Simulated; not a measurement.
## Quick settings and what they miss: CuAsO3 (P1, 10 atoms in the cell)

Self-consistent single point.

```xyz
10
Lattice="2.5067 1.4472 5.0120 -2.5067 1.4472 5.0120 0.0000 -2.8945 5.0120" Properties=species:S:1:pos:R:3 pbc="T T T"
Cu     0.0770    -0.0140    13.1254
Cu    -0.0945     0.0916     1.9537
As    -0.1226     0.0829     9.9593
As    -0.0271     0.1141     5.0475
O      1.7183     0.2280     8.9497
O     -1.5454    -0.2256     6.1485
O     -0.9174     1.2517     8.9410
O      0.9132    -1.3197     6.0257
O     -0.6414    -1.6234     8.8539
O      0.6399     1.4145     6.1754
```

Level of theory: LDA (PW92), default PAW files made with PBE (plane waves).

Base settings: basis.ecutwfc = 420 eV; kpoints.mp_grid.grid = 5 5 5; hamiltonian.xc = lda; hamiltonian.pseudopotentials = {kind: paw} (the program's default PAW files); scf.occupations.method = fermi_dirac; scf.occupations.width = 0.05 eV.

Tight run (finer mesh or higher cutoff; not a proven limit): basis.ecutwfc: 420 eV → 590 eV; kpoints.mp_grid.grid: 5 5 5 → 7 7 7; scf.convergence.dr2_threshold: default (1e-07 eV) → 1e-09 eV. It gave Fermi level (on the code's own zero) 10.30 eV; pressure -9.37 GPa; largest force (vector length) 2.967 eV/Å.

Quick runs, as changes from the base:
- A: the base itself
- B: basis.ecutwfc: 420 eV → 335 eV; kpoints.mp_grid.grid: 5 5 5 → 2 2 2; scf.convergence.dr2_threshold: default (1e-07 eV) → 0.0001 eV
- C: basis.ecutwfc: 420 eV → 295 eV; kpoints.mp_grid.grid: 5 5 5 → 4 4 4; scf.occupations.width: 0.05 eV → 0.2 eV; scf.convergence.dr2_threshold: default (1e-07 eV) → 0.0001 eV
- D: basis.ecutwfc: 420 eV → 210 eV; kpoints.mp_grid.grid: 5 5 5 → 4 4 4; scf.occupations.method: fermi_dirac → gaussian; scf.occupations.width: 0.05 eV → 0.5 eV
- E: basis.ecutwfc: 420 eV → 250 eV; kpoints.mp_grid.grid: 5 5 5 → 1 1 1

Energies are extrapolated to zero smearing width, which holds to low order in the width alone.

The count of work is k-points × plane waves × bands × iterations; it is no time. 

Pressures in the table are the program's without its Pulay estimate, at a fixed set of plane waves; the tight run's value above holds the estimate.

The starting cell comes from a database of computed structures (which also holds hypothetical and non-ambient phases and stackings), without a prior relaxation at this level. Its atoms were displaced at random from the sites of space group no. 148. Spin polarisation is off, so a magnetic state, if there is one, cannot be reached. In the base run, with a pressure of about -9 GPa the cell is away from its equilibrium volume at this level. In the base run, forces exceed 1 eV/Å. The run gives no clean gap (levels at the Fermi energy touch, overlap or are partly filled at this smearing), which alone does not show that the compound is a metal.

```tsv
run	energy less tight (meV/atom)	pressure less tight (GPa)	largest miss in a force vector (eV/Å)	count of work / tight
A	6.3	-0.95	0.006	0.17
B	124.7	-13.12	0.128	0.0088
C	429.8	-38.76	0.550	0.042
D	6000.1	-352.24	1.969	0.039
E	1896.9	-115.23	2.010	0.0023
```

Among the runs at the tight run's level, the energy misses run from 6.3 to 6000.1 meV/atom.

Left out of this page: 1 run of the series outside the window shown, repeating another row's setting, or not comparable.

Keys are those of the program.
